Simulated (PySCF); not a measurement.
Gas-phase reaction: (CH₃)₂SiH₂ → H₂CSiH₂ + CH₄

Energies from PySCF, thermal terms from the rigid-rotor harmonic-oscillator model, ideal gas at 1 bar. † marks an energy on the PBE0/def2-TZVP geometry and frequencies; other levels use their own. MP2 and CCSD(T) freeze the core. 6-31G* has spherical d functions here. All species are closed-shell singlets. H₂CSiH₂: computed as isolated molecules; such fragments, hydroxides, amides, oligomers or adducts are transient or little studied in the gas. MP2 isn't extrapolated to the basis-set limit. CCSD(T) isn't extrapolated to the basis-set limit.

```tsv
level	ΔH°(298 K), kJ
BLYP/def2-TZVP†	[?]
CCSD(T)/def2-TZVPP†	204
HF/6-31G*	219
MP2/def2-TZVPP†	[?]
PBE0/def2-SVP†	220
```

Q: Complete the blanks.

A: 
- BLYP/def2-TZVP†, ΔH°(298 K), kJ: 170
- MP2/def2-TZVPP†, ΔH°(298 K), kJ: 213
